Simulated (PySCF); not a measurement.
Gas-phase reaction: 4 AlH + C4H8 (isobutene) = 4 AlCH3

Energies from PySCF, thermal terms from the rigid-rotor harmonic-oscillator model, ideal gas at 1 bar. † marks an energy on the PBE0/def2-TZVP geometry and frequencies; other levels use their own. 6-31G* has spherical d functions here. All species are closed-shell singlets. B3LYP is the form with VWN-RPA correlation. AlCH3: computed as isolated molecules; such fragments, hydroxides, amides, oligomers or adducts are transient or little studied in the gas. The harmonic model lacks anharmonicity and excited electronic states, which grow with temperature; levels with a mode under 35 cm⁻¹ are left out. Internal rotation in C4H8 (isobutene) is treated as a harmonic vibration of one conformer, which makes the entropy rough.

ΔH° and ΔS° at 298 K: B3LYP/def2-TZVP† -249 kJ, -80 J/K; BLYP/def2-TZVP† -244 kJ, -80 J/K; HF/6-31G* -191 kJ, -86 J/K.

Q: With the heat capacities included, give log10 K (1 bar) at 500, 1000, 1400, 1600, 2500 K from B3LYP/def2-TZVP†, BLYP/def2-TZVP†, HF/6-31G*.

A: 
| T (K) | B3LYP/def2-TZVP† | BLYP/def2-TZVP† | HF/6-31G* |
|---|---|---|---|
| 500 | 21.9 | 21.3 | 15.4 |
| 1000 | 8.8 | 8.5 | 5.4 |
| 1400 | 5.0 | 4.8 | 2.4 |
| 1600 | 3.8 | 3.7 | 1.5 |
| 2500 | 0.8 | 0.7 | -0.9 |
